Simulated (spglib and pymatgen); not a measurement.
## YGeRh$_{2}$ structure problem

```cif
data_Ge6Rh12Y6
_chemical_formula_sum 'Y6 Ge6 Rh12'
_space_group_name_H-M_alt 'P63/mmc'
_space_group_IT_number 194
_space_group_name_Hall '-P 6c 2c'
_cell_length_a 5.54424
_cell_length_b 5.54424
_cell_length_c 15.49549
_cell_angle_alpha 90.000
_cell_angle_beta 90.000
_cell_angle_gamma 120.000
loop_
_atom_site_label
_atom_site_type_symbol
_atom_site_symmetry_multiplicity
_atom_site_Wyckoff_symbol
_atom_site_fract_x
_atom_site_fract_y
_atom_site_fract_z
_atom_site_occupancy
Y1 Y 4 f 0.66667 0.33333 0.03816 1
Y2 Y 2 d 0.66667 0.33333 0.25000 1
Ge1 Ge 2 b 0.00000 0.00000 0.25000 1
Ge2 Ge 2 c 0.33333 0.66667 0.25000 1
Ge3 Ge 2 a 0.00000 0.00000 0.00000 1
Rh1 Rh 12 k 0.16773 0.33546 0.12820 1
```

**Question.** List the strongest reflections for Mo Kα radiation (λ = 0.71073 Å).

**Answer.** Simulated powder pattern, Mo Kα, λ = 0.71073 Å (kinematic, ideal powder, no thermal factors, no anomalous dispersion; the 30 strongest lines at most, above 1 %, up to 2θ = 45°):

| 2θ (°) | d (Å) | I/Imax (%) | hkl |
|---|---|---|---|
| 8.49 | 4.801 | 5.2 | (1 0 -1 0) |
| 8.89 | 4.586 | 11 | (1 0 -1 1) |
| 10.53 | 3.874 | 8.0 | (0004) |
| 14.73 | 2.772 | 17 | (1 1 -2 0) |
| 15.69 | 2.604 | 34 | (1 0 -1 5) |
| 17.02 | 2.401 | 17 | (2 0 -2 0) |
| 17.23 | 2.372 | 58 | (2 0 -2 1) |
| 18.14 | 2.254 | 100 | (1 1 -2 4) |
| 18.79 | 2.177 | 47 | (2 0 -2 3) |
| 20.06 | 2.041 | 21 | (2 0 -2 4) |
| 20.36 | 2.010 | 12 | (1 0 -1 7) |
| 21.14 | 1.937 | 21 | (0008) |
| 21.58 | 1.898 | 11 | (2 0 -2 5) |
| 22.82 | 1.796 | 5.2 | (1 0 -1 8) |
| 26.23 | 1.566 | 15 | (2 1 -3 5) |
| 27.80 | 1.479 | 29 | (3 0 -3 4) |
| 29.34 | 1.403 | 7.6 | (2 1 -3 7) |
| 29.43 | 1.399 | 21 | (2 0 -2 9) |
| 29.71 | 1.386 | 37 | (2 2 -4 0) |
| 31.13 | 1.324 | 4.5 | (2 1 -3 8) |
| 33.77 | 1.224 | 7.2 | (3 1 -4 5) |
| 34.01 | 1.215 | 4.7 | (2 0 -2 11) |
| 34.55 | 1.197 | 7.1 | (4 0 -4 1) |
| 35.39 | 1.169 | 6.8 | (4 0 -4 3) |
| 36.42 | 1.137 | 6.4 | (2 0 -2 12) |
| 36.75 | 1.127 | 22 | (2 2 -4 8) |
| 38.88 | 1.068 | 5.0 | (2 0 -2 13) |
| 40.04 | 1.038 | 4.3 | (3 2 -5 5) |
| 41.14 | 1.011 | 16 | (4 1 -5 4) |
| 42.31 | 0.985 | 6.5 | (4 0 -4 9) |

The structure is the DFT-relaxed one (GGA, GGA+U or r2SCAN) of Materials Project entry mp-1207662. Analysis: spglib and pymatgen, 0.01 Å.
